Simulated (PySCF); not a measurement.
Gas-phase reaction: GaHCl2 + N + HCl = GaCl2NH2 + Cl

Method: PySCF energies plus ideal-gas RRHO corrections (1 bar). † marks an energy on the PBE0/def2-TZVP geometry and frequencies. Open shells (unrestricted): N (multiplicity 4), Cl (multiplicity 2); the rest are closed-shell singlets. Spin-orbit splitting is ignored; it lowers the true energy and changes the entropy of Cl. Ga: all electrons, no relativistic terms. GaHCl2, GaCl2NH2: computed as isolated molecules; such fragments, hydroxides, amides, oligomers or adducts are transient or little studied in the gas.

r2SCAN/def2-TZVP† gives ΔH°(298 K) = -324 kJ.

**Question.** What do PBE0/def2-QZVP†, HF/def2-TZVP†, ωB97M-V/def2-TZVP† give?

**Answer.** PBE0/def2-QZVP†: -339 kJ; HF/def2-TZVP†: -142 kJ; ωB97M-V/def2-TZVP†: -334 kJ. For scale, ΔH°(298 K) is -324 kJ at this level, -334 kJ at ωB97M-V/def2-TZVP†, and runs from -669 to -129 kJ over the 20 levels computed.
